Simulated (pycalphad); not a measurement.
Computed with pycalphad from the COST 507 light-alloy database (1999), at 1 atm. The database dates from 1999; later assessments differ in places, in temperatures and in the compounds included.

Molar enthalpy of Zn-1.837Sn (wt.%) in equilibrium (SER reference):

| T (K) | H (kJ/mol) | phases |
|---|---|---|
| 850 | 23.24 | liquid |
| 825 | 22.46 | liquid |
| 800 | 21.67 | liquid |
| 775 | 20.89 | liquid |
| 750 | 20.11 | liquid |
| 725 | 19.33 | liquid |
| 700 | 18.55 | liquid |
| 675 | 12.18 | hcp (Zn) + liquid |
| 650 | 10.14 | hcp (Zn) + liquid |
| 625 | 9.11 | hcp (Zn) + liquid |
| 600 | 8.34 | hcp (Zn) + liquid |
| 575 | 7.59 | hcp (Zn) + liquid |
| 550 | 6.87 | hcp (Zn) + liquid |
| 525 | 6.15 | hcp (Zn) + liquid |
| 500 | 5.44 | hcp (Zn) + liquid |
| 475 | 4.75 | hcp (Zn) + liquid |
| 450 | 3.97 | hcp (Zn) + bct (Sn) |
| 425 | 3.30 | hcp (Zn) + bct (Sn) |
| 400 | 2.64 | hcp (Zn) + bct (Sn) |
| 375 | 1.98 | hcp (Zn) + bct (Sn) |
| 350 | 1.33 | hcp (Zn) + bct (Sn) |
| 325 | 0.69 | hcp (Zn) + bct (Sn) |
| 300 | 0.05 | hcp (Zn) + bct (Sn) |

Cooling from 700 K to 450 K, across the freezing range, releases 14.6 kJ/mol, or 221 J/g. The slope is 31 J/(mol K) in the liquid and 27 J/(mol K) just below the solidus, where it includes any heat of precipitation. Liquidus 688 K, solidus 472 K. Changes were sought between steps of 25 K, so a narrower field can be missed.
